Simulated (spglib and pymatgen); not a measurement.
# Cu3SbF12 structure problem

Here is the system:

```yaml
crystal:
  lattice:
    - [-3.87206, 3.87206, 3.87206]
    - [3.87206, -3.87206, 3.87206]
    - [3.87206, 3.87206, -3.87206]
  atoms:
    - { symbol: Cu, position: [0.50000, 0.50000, 0.00000] }
    - { symbol: Cu, position: [0.00000, 0.50000, 0.50000] }
    - { symbol: Cu, position: [0.50000, 0.00000, 0.50000] }
    - { symbol: Sb, position: [0.00000, 0.00000, 0.00000] }
    - { symbol: F, position: [0.25000, 0.50000, 0.75000] }
    - { symbol: F, position: [0.75000, 0.50000, 0.25000] }
    - { symbol: F, position: [0.50000, 0.75000, 0.25000] }
    - { symbol: F, position: [0.50000, 0.25000, 0.75000] }
    - { symbol: F, position: [0.75000, 0.25000, 0.50000] }
    - { symbol: F, position: [0.25000, 0.75000, 0.50000] }
    - { symbol: F, position: [0.24303, 0.24303, 0.00000] }
    - { symbol: F, position: [0.75697, 0.75697, 0.00000] }
    - { symbol: F, position: [0.00000, 0.24303, 0.24303] }
    - { symbol: F, position: [0.00000, 0.75697, 0.75697] }
    - { symbol: F, position: [0.24303, 0.00000, 0.24303] }
    - { symbol: F, position: [0.75697, 0.00000, 0.75697] }
```

**Question.** Determine the space group and list the independent atoms.

**Answer.** Cubic, point group m-3m, Pearson symbol cI32; the primitive cell holds 16 atoms. Sites, in one of the equivalent choices of origin:

Space group Im-3m (No. 229); a = 7.744 Å, b = 7.744 Å, c = 7.744 Å, α = 90.00°, β = 90.00°, γ = 90.00°

```tsv
atom	site	symmetry	x	y	z
Cu	6b	4/mm.m	0.0000	0.0000	0.5000
Sb	2a	m-3m	0.0000	0.0000	0.0000
F	12d	-4m.2	0.0000	0.2500	0.5000
F	12e	4m.m	0.0000	0.0000	0.2430
```

Coordinates from mp-1232290 of the Materials Project (computed, not measured). Analysis: spglib and pymatgen, 0.01 Å.
